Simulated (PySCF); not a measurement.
Gas-phase reaction: (CH₃)₃SiOH ⇌ Si + H₂O + 4 H + C₃H₄ (cyclic)

Method: PySCF energies (xtb for GFN2) plus ideal-gas RRHO corrections (1 bar). † marks an energy on the PBE0/def2-TZVP geometry and frequencies; other levels use their own. 6-31G* has spherical d functions here. Open shells (unrestricted): Si (multiplicity 3), H (multiplicity 2); the rest are closed-shell singlets. GFN2 has no spin-polarisation term. Spin-orbit splitting is ignored; it lowers the true energy and changes the entropy of Si. B3LYP is the form with VWN-RPA correlation.

```csv
level,"ΔH°(298 K), kJ"
B3LYP/def2-TZVP†,1824
GFN2-xTB,[?]
HF/6-31G*,1527
PBE/def2-SVP,[?]
PBE0/def2-SVP†,[?]
r2SCAN/def2-TZVP†,1860
ωB97M-V/def2-TZVP†,[?]
ωB97X-V/def2-TZVP†,1873
```

Question: What belongs in the gaps?

Answer: 
- GFN2-xTB, ΔH°(298 K), kJ: 1953
- PBE/def2-SVP, ΔH°(298 K), kJ: 1780
- PBE0/def2-SVP†, ΔH°(298 K), kJ: 1801
- ωB97M-V/def2-TZVP†, ΔH°(298 K), kJ: 1864
